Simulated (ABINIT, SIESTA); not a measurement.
An ABINIT input for a self-consistent single point of NaI (P1, 2 atoms in the cell) (DFT, PBEsol, plane waves, norm-conserving pseudopotentials (PseudoDojo nc-sr-04 PBEsol standard)):

```
# NaI, PseudoDojo nc-sr-04 PBEsol standard
pp_dirpath "./"
pseudos "Na.upf, I.upf"
acell 3*1.0 Angstrom
rprim
         0.0000000000    3.2186550000    3.2186550000
         3.2186550000    0.0000000000    3.2186550000
         3.2186550000    3.2186550000    0.0000000000
natom 2
ntypat 2
znucl 11 53
typat 1 2
xred
         0.0037980000    0.9987900000    0.9952360000
         0.4962020000    0.5012100000    0.5047640000
ecut 44 Ha
ixc -116133
occopt 3
tsmear 0.02 eV
nband 13
kptopt 1
ngkpt 5 5 5
nshiftk 1
shiftk 0 0 0
nstep 100
tolvrs 1.0e-12
prtwf 0
prtden 0
enunit 1
```

### Question
Write the same calculation as an input for SIESTA.

### Answer
One input that does it (others would too):

```
# files in the folder: Na.psml I.psml (PseudoDojo PBEsol standard)
SystemName  NaI
SystemLabel nai

NumberOfAtoms                2
NumberOfSpecies              2
%block ChemicalSpeciesLabel
  1 11 Na
  2 53 I
%endblock ChemicalSpeciesLabel
LatticeConstant              4.551866 Ang
%block LatticeVectors
     0.000000000    0.707106712    0.707106712
     0.707106712    0.000000000    0.707106712
     0.707106712    0.707106712    0.000000000
%endblock LatticeVectors
AtomicCoordinatesFormat      Ang
%block AtomicCoordinatesAndAtomicSpecies
    -0.019228245   -0.003109221    0.008329879  1
     3.237883245    3.221764221    3.210325121  2
%endblock AtomicCoordinatesAndAtomicSpecies

XC.functional                GGA
XC.authors                   PBEsol
PAO.BasisSize                DZP
PAO.EnergyShift              0.005 Ry
MeshCutoff                   300 Ry
%block kgrid.MonkhorstPack
    5   0   0  0.0
    0   5   0  0.0
    0   0   5  0.0
%endblock kgrid.MonkhorstPack
OccupationFunction           FD
ElectronicTemperature        232.09 K

MaxSCFIterations             150
SCF.Mixer.Method             Pulay
SCF.Mixer.Weight             0.1
SCF.Mixer.History            8
SCF.DM.Tolerance             1.0E-05
Diag.ParallelOverK           true
WriteForces                  true
```

Basis settings and potentials, where a program has them, do not carry over. This input uses DFT, GGA PBEsol, numerical atomic orbitals DZP, PseudoDojo PBEsol standard norm-conserving potentials (rewritten from UPF to PSML).

The starting cell comes from a database of computed structures (which also holds hypothetical and non-ambient phases and stackings), without a prior relaxation at this level. Its atoms were displaced at random from the sites of space group no. 225.
